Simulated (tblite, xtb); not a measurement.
HNa (SMILES [NaH]), singlet, geometry from GFN2-xTB (such geometries of metal compounds can be far from the true shape). Base run: GFN1-xTB (xtb).

The xtb input:
```
$ xtb mol.xyz --gfn 1 --json

# file mol.xyz
2

Na    -0.00000000    -0.00000000    -0.13034799
H      0.00000000     0.00000000     1.43382793
```

Programs used: tblite, xtb; a row that names a program was run with it.

Variants of this job, named by their change:

```csv
change,ΔE vs base (kcal/mol),HOMO-LUMO gap (eV),dipole (D),G_solv (kcal/mol),SCF cycles
base,0.000,5.36,6.98,-,6
acc = 0.1,0.000,5.36,6.98,-,7
alpb = water,-38.07,6.15,7.14,-40.65,7
acc = 0.0001,0.000,5.36,6.98,-,8
"program = tblite; method = gfn1; option = (--alpb, water)",-38.07,-,-,-,-
"program = tblite; method = gfn1; option = (--efield, 0,0,0.1)",(withheld),-,-,-,-
etemp = 1000,0.000,5.36,6.98,-,6
alpb = cs2,(withheld),(withheld),(withheld),(withheld),6
"program = tblite; method = gfn1; option = (--etemp, 2000)",0.000,-,-,-,-
```

### Question
Some entries are withheld; supply them.

### Answer

- program = tblite; method = gfn1; option = (--efield, 0,0,0.1), ΔE vs base (kcal/mol): 3.35
- alpb = cs2, ΔE vs base (kcal/mol): -4.34
- alpb = cs2, HOMO-LUMO gap (eV): 5.65
- alpb = cs2, dipole (D): 7.05
- alpb = cs2, G_solv (kcal/mol): -4.73

ALPB and GBSA are two models with their own fitted parameters for each solvent, which aren't always the measured dielectric constant.
